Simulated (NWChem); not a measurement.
```csv
,SMILES,formula,geometry optimised at
A,[O+]#[C-]->[Au][SH],CHAuOS,PBE-D3(BJ)/def2-SVP
B,Cl[Si](C)(O)Cl,CH4Cl2OSi,PBE0/def2-SVP
C,[CH3][AlH][I],CH4AlI,PBE0/def2-SVP
D,[F][In]([F])[I],InIF2,PBE0/def2-SVP
```

**Question.** Rank by dipole moment, lowest first, as NWChem gives it at RPBE/def2-SVP; def2 core potentials past Kr. Flexible species stand in one conformer each, which need not be the lowest.

**Answer.** B (1.09 D), C (1.76 D), D (2.01 D), A (2.57 D)
